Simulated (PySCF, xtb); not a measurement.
Si(H)2(vinyl)2 (C₄H₈Si), SMILES C=C[SiH2]C=C.

GFN2-xTB run with xtb at its own geometry gives an orbital gap of 4.24 eV and a dipole moment of 0.23 D.

Geometry: ωB97X-D3(BJ)/def2-SVP. The values are those of a single conformer.

Q: What does B3LYP/def2-TZVP (PySCF) give? (An estimate is asked for; the answer gives what the named calculation found.)

A: gap 6.65 eV (levels -7.56 and -0.91 eV), dipole 0.69 D.
